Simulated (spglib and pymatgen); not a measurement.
Simulated powder pattern, Cu Kα1, λ = 1.54056 Å (kinematic, ideal powder, no thermal factors, no anomalous dispersion; the 14 strongest lines at most, above 1 %, up to 2θ = 90°):

| 2θ (°) | I/Imax (%) |
|---|---|
| 18.37 | 18 |
| 26.09 | 43 |
| 32.09 | 100 |
| 37.23 | 65 |
| 41.82 | 10 |
| 46.02 | 18 |
| 53.67 | 42 |
| 57.21 | 5.7 |
| 60.62 | 7.6 |
| 63.92 | 38 |
| 67.13 | 13 |
| 73.33 | 8.6 |
| 79.34 | 6.0 |
| 88.16 | 15 |

Problem. Which structure gives this pattern?
(A) CaSnF6, Fm-3m (No. 225), a = b = c = 8.4378 Å, α = β = γ = 90.00°
(B) K2Sn2O3, R-3m, hexagonal axes (No. 166), a = b = 6.0174 Å, c = 14.2025 Å, α = β = 90.00°, γ = 120.00°
(C) Ca3SnO, Pm-3m (No. 221), a = b = c = 4.8265 Å, α = β = γ = 90.00°
(D) MnSnO3, R-3, hexagonal axes (No. 148), a = b = 5.3779 Å, c = 14.4392 Å, α = β = 90.00°, γ = 120.00°

Solution. C, Ca3SnO, Pm-3m (No. 221), a = b = c = 4.8265 Å, α = β = γ = 90.00°

Other candidates: MnSnO3, DFT-relaxed, Materials Project mp-20569; CaSnF6, DFT-relaxed, Materials Project mp-8224; K2Sn2O3, DFT-relaxed, Materials Project mp-7502.

Coordinates from mp-29241 of the Materials Project (computed, not measured). By spglib and pymatgen, symprec 0.01 Å.
